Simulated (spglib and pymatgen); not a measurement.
## PrScO$_{3}$: one structure

Space group Pnma (No. 62); a = 5.821 Å, b = 8.060 Å, c = 5.618 Å, α = β = γ = 90.00°

```tsv
atom	site	symmetry	x	y	z
Pr	4c	.m.	0.4459	0.2500	0.4854
Sc	4b	-1	0.0000	0.0000	0.5000
O	8d	1	0.2016	0.0557	0.2007
O	4c	.m.	0.0378	0.2500	0.6051
```

List the spots of the zero-order Laue zone for the beam along [001].

one of each Friedel pair, out to 0.71 1/Å (kinematic intensities, thin crystal, no double diffraction; above 0.5 % of the strongest):

| hkl | g (1/Å) | d (Å) | I (%) |
|---|---|---|---|
| 020 | 0.248 | 4.030 | 12 |
| 200 | 0.344 | 2.910 | 78 |
| 210 | 0.365 | 2.737 | 11 |
| 2 -1 0 | 0.365 | 2.737 | 11 |
| 220 | 0.424 | 2.359 | 21 |
| 2 -2 0 | 0.424 | 2.359 | 21 |
| 040 | 0.496 | 2.015 | 100 |
| 230 | 0.507 | 1.974 | 17 |
| 2 -3 0 | 0.507 | 1.974 | 17 |
| 240 | 0.604 | 1.657 | 42 |
| 2 -4 0 | 0.604 | 1.657 | 42 |
| 400 | 0.687 | 1.455 | 15 |
| 410 | 0.698 | 1.432 | 14 |
| 4 -1 0 | 0.698 | 1.432 | 14 |
| 250 | 0.709 | 1.410 | 1.2 |
| 2 -5 0 | 0.709 | 1.410 | 1.2 |

Coordinates from mp-559756 of the Materials Project (computed, not measured). By spglib and pymatgen, symprec 0.01 Å.
